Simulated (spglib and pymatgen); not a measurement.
# MgH2: one structure

Input:

```yaml
crystal:
  lattice:
    - [4.86375, 0.00000, 0.00000]
    - [0.00000, 4.64601, 0.00000]
    - [0.00000, 0.00000, 4.73867]
  atoms:
    - { symbol: Mg, position: [0.97039, 0.73607, 0.74844] }
    - { symbol: Mg, position: [0.02961, 0.26393, 0.24844] }
    - { symbol: Mg, position: [0.52961, 0.73607, 0.24844] }
    - { symbol: Mg, position: [0.47039, 0.26393, 0.74844] }
    - { symbol: H, position: [0.24279, 0.55397, 0.02882] }
    - { symbol: H, position: [0.75721, 0.44603, 0.52882] }
    - { symbol: H, position: [0.25721, 0.55397, 0.52882] }
    - { symbol: H, position: [0.74279, 0.44603, 0.02882] }
    - { symbol: H, position: [0.37978, 0.09363, 0.36114] }
    - { symbol: H, position: [0.62022, 0.90637, 0.86114] }
    - { symbol: H, position: [0.12022, 0.09363, 0.86114] }
    - { symbol: H, position: [0.87978, 0.90637, 0.36114] }
```

Task: Find the space group, the conventional cell and the occupied Wyckoff positions.

Result: Orthorhombic, point group mm2, Pearson symbol oP12; the primitive cell holds 12 atoms. Sites, in one of the equivalent choices of origin:

Space group Pca2₁ (No. 29); a = 4.8637 Å, b = 4.6460 Å, c = 4.7387 Å, α = 90.00°, β = 90.00°, γ = 90.00°

```json
[
 {"atom": "Mg", "site": "4a", "symmetry": "1", "x": "0.0296", "y": "0.2639", "z": "0.2484"},
 {"atom": "H", "site": "4a", "symmetry": "1", "x": "0.2428", "y": "0.5540", "z": "0.0288"},
 {"atom": "H", "site": "4a", "symmetry": "1", "x": "0.3798", "y": "0.0936", "z": "0.3611"}
]
```

Structure: Materials Project mp-569051, relaxed with DFT. (spglib and pymatgen; tolerance 0.01 Å.)
